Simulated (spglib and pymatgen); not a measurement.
Space group P6/mmm (No. 191); a = b = 5.572 Å, c = 8.526 Å, α = β = 90.00°, γ = 120.00°

| atom | site | symmetry | x | y | z |
|---|---|---|---|---|---|
| Tb | 2e | 6mm | 0.0000 | 0.0000 | 0.2935 |
| B | 2c | -6m2 | 0.3333 | 0.6667 | 0.0000 |
| B | 4h | 3m. | 0.3333 | 0.6667 | 0.3325 |
| Rh | 6i | 2mm | 0.5000 | 0.5000 | 0.1640 |
| Rh | 3g | mmm | 0.5000 | 0.5000 | 0.5000 |

Q: Generate every atomic position in the conventional cell.

A: 17 atoms, in fractional coordinates:

| atom | x | y | z |
|---|---|---|---|
| Tb | 0.0000 | 0.0000 | 0.2935 |
| Tb | 0.0000 | 0.0000 | 0.7065 |
| B | 0.3333 | 0.6667 | 0.0000 |
| B | 0.6667 | 0.3333 | 0.0000 |
| B | 0.3333 | 0.6667 | 0.3325 |
| B | 0.3333 | 0.6667 | 0.6675 |
| B | 0.6667 | 0.3333 | 0.3325 |
| B | 0.6667 | 0.3333 | 0.6675 |
| Rh | 0.0000 | 0.5000 | 0.1640 |
| Rh | 0.0000 | 0.5000 | 0.8360 |
| Rh | 0.5000 | 0.0000 | 0.1640 |
| Rh | 0.5000 | 0.0000 | 0.8360 |
| Rh | 0.5000 | 0.5000 | 0.1640 |
| Rh | 0.5000 | 0.5000 | 0.8360 |
| Rh | 0.0000 | 0.5000 | 0.5000 |
| Rh | 0.5000 | 0.0000 | 0.5000 |
| Rh | 0.5000 | 0.5000 | 0.5000 |

Coordinates from mp-1217714 of the Materials Project (computed, not measured). Worked out with spglib and pymatgen to 0.01 Å.
